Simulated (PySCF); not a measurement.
Gas-phase reaction: Zn(OH)2 + 4 H ⇌ ZnH2 + 2 H2O

Method: PySCF energies (xtb for GFN2) plus ideal-gas RRHO corrections (1 bar). † marks an energy on the PBE0/def2-TZVP geometry and frequencies; other levels use their own. 6-31G* has spherical d functions here. Open shells (unrestricted): H (multiplicity 2); the rest are closed-shell singlets. GFN2 has no spin-polarisation term. Zn: all electrons, no relativistic terms. Zn(OH)2, ZnH2: computed as isolated molecules; such fragments, hydroxides, amides, oligomers or adducts are transient or little studied in the gas. Warning, point group unlike the PBE0 one: Zn(OH)2 (GFN2-xTB).

GFN2-xTB gives ΔH°(298 K) = -1107 kJ.

### Question
What do HF/6-31G*, HF/def2-TZVP†, PBE0/def2-TZVP give?

### Answer
HF/6-31G*: -542 kJ; HF/def2-TZVP†: -620 kJ; PBE0/def2-TZVP: -779 kJ. For scale, ΔH°(298 K) is -1107 kJ at this level, -806 kJ at ωB97M-V/def2-TZVP†, and runs from -1107 to -542 kJ over the 20 levels computed († marks an energy on the PBE0/def2-TZVP geometry).
